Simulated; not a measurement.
## Worked example: self-consistent single point of LiCo5SbO8 (P1, 15 atoms in the cell) in the unnamed code

Computed with PBEsol+U, default PAW files made with PBE (plane waves; the unnamed code).

This input was run:

Input for the unnamed code:
```yaml
# LiCo5SbO8
crystal:
  lattice:
    - [5.161245, -2.979265, 0.000000]
    - [5.161245, 2.979265, 0.000000]
    - [-3.450034, 0.000000, 5.305570]
  atoms:
    - { symbol: Li, position: [-0.005522, -0.018149, 0.481849] }
    - { symbol: Co, position: [0.162647, 0.156279, 0.965682], spin: 3.0 }
    - { symbol: Co, position: [0.846828, 0.844283, 0.040916], spin: 3.0 }
    - { symbol: Co, position: [0.012734, 0.493442, 0.498670], spin: 3.0 }
    - { symbol: Co, position: [0.487867, 0.014190, 0.507237], spin: 3.0 }
    - { symbol: Co, position: [0.510661, 0.497042, 0.499023], spin: 3.0 }
    - { symbol: Sb, position: [0.507129, 0.497667, -0.008688] }
    - { symbol: O, position: [0.744986, 0.262572, 0.784310] }
    - { symbol: O, position: [0.270249, 0.727681, 0.230839] }
    - { symbol: O, position: [0.716320, 0.268162, 0.229197] }
    - { symbol: O, position: [0.261486, 0.752123, 0.778072] }
    - { symbol: O, position: [0.260595, 0.269022, 0.761842] }
    - { symbol: O, position: [0.736916, 0.731271, 0.231794] }
    - { symbol: O, position: [0.269908, 0.275919, 0.320963] }
    - { symbol: O, position: [0.717195, 0.728497, 0.678294] }
basis:
  ecutwfc: 420.0
kpoints:
  mp_grid:
    grid: [3, 3, 3]
hamiltonian:
  xc: pbesol
  pseudopotentials:
    kind: paw
  hubbard:
    sites:
      - { species: Co, l: d, u_eff: 3.32 }
magnetization:
  spin_polarized: true
scf:
  occupations:
    method: gaussian
    width: 0.02
output:
  forces: true
  eigenvalues: true
  stress: true
```

Output (repeated stretches shortened):

```
WARN dft: RAYON_NUM_THREADS=1 ignored (pool sized by the plan → 1); use --threads N
Li: projections on atomic orbitals take those of the free atom 1s2 2s1, of charge +0.00 (hamiltonian.pseudopotentials.projection_atoms) …
Co: projections on atomic orbitals take those of the free atom [Ne] 3s2 3p6 3d7 4s2, of charge +0.00 (hamiltonian.pseudopotentials.projection_atoms) …
Sb: projections on atomic orbitals take those of the free atom [Kr] 4d10 5s2 5p3, of charge +0.00 (hamiltonian.pseudopotentials.projection_atoms) …
O: projections on atomic orbitals take those of the free atom [He] 2s2 2p4, of charge +0.00 (hamiltonian.pseudopotentials.projection_atoms) …
Pseudopotentials: kind: paw
Pseudopotential: Li, paw, valence charge 3
Pseudopotential: Co, paw, valence charge 17
Pseudopotential: Sb, paw, valence charge 15
Pseudopotential: O, paw, valence charge 6
Crystal: 15 atoms, lattice volume = 163.164 Å³
Basis set: ecut = 420 eV, 3203 PW (Γ), exchange–correlation on 80×80×90 points (8 copies of the dense FFT grid, shifted against one another)
Bands: 100, of which v1, the nominal top of the filled ones, is band 76 counted from 1 (75 counted from 0)
Symmetry: 1 space group operations
Space group: P1 (ITA 1), of the structure as read, at distance tolerance 5.5e-5 Å
Magnetic group: BNS 1.1 (UNI 1), of the structure as read, at distance tolerance 5.5e-5 Å
k-points: 14 of 27 (time reversal used)
PAW frozen core: Co, regenerated for the run's functional, and the local potential with it
PAW frozen core: Sb, regenerated for the run's functional, and the local potential with it
PAW frozen core: O, regenerated for the run's functional, and the local potential with it
Initial density: superposition of atomic densities (chi_scale 0.1, normalization cell, long waves kept (reshape's long-wave potential 0.07 eV rms))
Starting moments: Σ|m| = 15 μB on 5 of 15 sites
Initial wavefunctions: pseudopotential atomic-orbital guess
Eigensolver: davidson
Functional: x = pbesol(κ = 0.804, μ = 0.12345679012345678), c = pbesol(β = 0.046)
SCF iter   1: F=—  HF=-36569.660994 eV  |F-HF|=—  |Δ(HF+E_count)|=         —  Δρ=4.08e-1 (↑1.08e-1 ↓4.08e-1)  dr2=3.47e2  dr2_m=4.40e1  M=4.369 μB ∫|m|=4.524 μB  β_m=0.30  ethr=3.10e-3  ⟨swp⟩=6.0  Hψ=9917  notcnv=0  defer=8
all-band conjugate gradients solve this SCF's bands
preconditioner: auto → Kerker (q_TF=auto, 2.693 Å⁻¹)
spin=Collinear: Kerker preconditioning applied to the charge; magnetization (m = ρ↑ − ρ↓) channel mixes plain (no charge-response kernel on spin).
SCF iter   2: F=—  HF=-36549.787488 eV  |F-HF|=—  |Δ(HF+E_count)|=    1.99e1  Δρ=1.55e-1 (↑6.69e-2 ↓1.55e-1)  dr2=4.12e1  dr2_m=6.88e0  M=15.074 μB ∫|m|=15.146 μB  β_m=1.00  ethr=3.10e-3  ⟨swp⟩=3.7  Hψ=6427  notcnv=0  defer=457
SCF iter   3: F=—  HF=-36545.508850 eV  |F-HF|=—  |Δ(HF+E_count)|=    4.28e0  Δρ=1.29e-1 (↑5.10e-2 ↓1.29e-1)  dr2=2.02e1  dr2_m=7.69e0  M=15.000 μB ∫|m|=15.093 μB  β_m=0.30  ethr=3.10e-3  ⟨swp⟩=3.0  Hψ=5814  notcnv=0  defer=369
   [... lines left out ...]
SCF iter  32: F=—  HF=-36550.965648 eV  |F-HF|=—  |Δ(HF+E_count)|=   5.28e-7  Δρ=8.54e-6 (↑4.44e-6 ↓8.54e-6)  dr2=1.09e-7  dr2_m=1.72e-8  M=15.000 μB ∫|m|=15.062 μB  β_m=1.00  ethr=1.47e-10  ⟨swp⟩=2.0  Hψ=4493  notcnv=0  defer=361
SCF iter  33: F=—  HF=-36550.965648 eV  |F-HF|=—  |Δ(HF+E_count)|=   2.75e-7  Δρ=9.35e-6 (↑5.94e-6 ↓9.35e-6)  dr2=2.10e-7  dr2_m=1.24e-8  M=15.000 μB ∫|m|=15.062 μB  β_m=1.00  ethr=6.62e-11  ⟨swp⟩=11.8  Hψ=13220  notcnv=0
SCF iter  34: F=—  HF=-36550.965648 eV  |F-HF|=—  |Δ(HF+E_count)|=   2.61e-7  Δρ=9.53e-6 (↑6.88e-6 ↓9.53e-6)  dr2=2.36e-7  dr2_m=8.57e-9  M=15.000 μB ∫|m|=15.062 μB  β_m=0.83  ethr=7.23e-11  ⟨swp⟩=2.0  Hψ=4535  notcnv=0
SCF iter  35: F=-36550.965648 eV  HF=-36550.965648 eV  |F-HF|=2.89e-8  |Δ(HF+E_count)|=   5.19e-8  Δρ=5.05e-6 (↑3.17e-6 ↓5.05e-6)  dr2=5.22e-8  dr2_m=4.75e-9  M=15.000 μB ∫|m|=15.062 μB  ethr=6.62e-11  ⟨swp⟩=2.4  Hψ=8753  notcnv=0
SCF 1 converged in 35 iterations: F = -36550.965648 eV  dr2 = 5.22e-8
WARN: an SCF from ferrimagnetic starting moments (0.00, -3.00, -3.00, 3.00, 3.00, 3.00, 0.00, 0.00, 0.00, 0.00, 0.00, 0.00, 0.00, 0.00, 0.00 Bohr magnetons, …
SCF converged after 35 iterations
Magnetization: 15.0000 μB (83.0000 up, 68.0000 down)
Absolute magnetization: 15.0559 μB (∫|ρ↑−ρ↓|, with the PAW one-centre terms)
Spin contamination: 0.0257 ħ² per cell (⟨S²⟩ above its minimum at these occupations)
Per-site moments (μB) at R_I (Å): [(0.004889238371469473, 0.9091801090000934), (2.4022066704974456, 0.7780247397155932), (2.416162479326353, 0.7938240570410555), (2.4529255740327227, 0.7780568080439871), (2.48658383014703, 0.8013006791649724), [...]
Free energy (F): -36550.965648 eV
Harris-Foulkes:  -36550.965648 eV  (|F-HF|=2.89e-8)
Internal energy: -36550.965648 eV  (E = F + TS)
E sigma→0 (E₀):  -36550.965648 eV
Fermi energy:    10.826730 eV
--- Per-component energies (eV) ---
  E_band       = -2107.856298
  E_kinetic    = 3837.333287
  E_local      = -22174.894262  (includes V_loc(G=0)·N_el)
  E_nonlocal   = 3059.786411
  E_hartree    = 9165.371957
  E_xc         = -1496.429486
  E_vxc        = -1850.373949  (∫ρ·V_xc dr)
  E_hubbard    = 3.086991  (on-site DFT+U / exact-exchange correction)
  E_vhub       = -54.375379  (the Hubbard potential's part of the band-sum identity)
  E_paw        = -13174.535255  (= ΣΔE_a)
  E_vpaw       = -3256.089693  (= ΣTr[D̂ρ^β])
  E_aug_tail   = 0.019678  (compensation charges beyond the density's cutoff)
  E_ewald      = -15772.261224
  E_core_change = 1.556256  (= ΣΔE_core)
   [... lines left out ...]
       -3.632336      -0.611863      -0.564916
       -0.612029      -2.717540       1.220543
       -0.565067       1.220601      -3.319269
  P = ⅓ Tr σ = -3.2230 GPa (-32.230 kbar)
  The stress holds the Pulay correction. Without it, at fixed plane waves, as pw.x and ABINIT print it: P = -3.9416 GPa
--- Band table (eV; the first three rows and the last of 28) ---
  k-point 0 ↑: bands = ["-86.0738", "-86.0728", "-85.6448", "-85.6259", "-85.5993", "-49.7859", "-49.7664", "-49.4412", "-49.3894", "-49.3622", "-49.3353", "-49.3261", "-49.3124", "-49.3037", "-49.2974", "-49.2858", "-49.2317", "-48.4713", [...]
  k-point 1 ↑: bands = ["-86.0737", "-86.0728", "-85.6448", "-85.6259", "-85.5993", "-49.7859", "-49.7664", "-49.4412", "-49.3894", "-49.3622", "-49.3352", "-49.3261", "-49.3124", "-49.3037", "-49.2974", "-49.2858", "-49.2317", "-48.4713", [...]
  k-point 2 ↑: bands = ["-86.0737", "-86.0728", "-85.6447", "-85.6258", "-85.5993", "-49.7859", "-49.7664", "-49.4412", "-49.3894", "-49.3604", "-49.3350", "-49.3248", "-49.3140", "-49.3040", "-49.2974", "-49.2875", "-49.2317", "-48.4706", [...]
  k-point 13 ↓: bands = ["-82.9738", "-82.9608", "-82.4614", "-82.4397", "-82.4209", "-46.5566", "-46.5409", "-46.4208", "-46.4071", "-46.3736", "-46.3430", "-46.1236", "-46.1059", "-46.0920", "-45.9985", "-45.9660", "-45.9434", "-45.7012", [...]
Occupation matrices written to occupation_matrices
```

The run converged in 35 iterations.

The starting cell comes from a database of computed structures (which also holds hypothetical and non-ambient phases and stackings), without a prior relaxation at this level. Its atoms were displaced at random from the sites of space group no. 12. Spin-orbit coupling is off. The magnetic order is the one reached from the typed start; others were not searched systematically. With U or open f shells several self-consistent states can exist. The program warned that, by what it read of turns of the moments, another magnetic order lies lower. With a pressure of about -3 GPa the cell is away from its equilibrium volume at this level. Forces in this geometry exceed 1 eV/Å. The unnamed code's pressure includes its estimate of the finite-basis (Pulay) stress. Without the estimate this run gives -3.94 GPa.

These are the values that this program gave, and no reference: magnets with a U can end in a higher state.

Cost on one core of a shared machine: roughly 90 s.
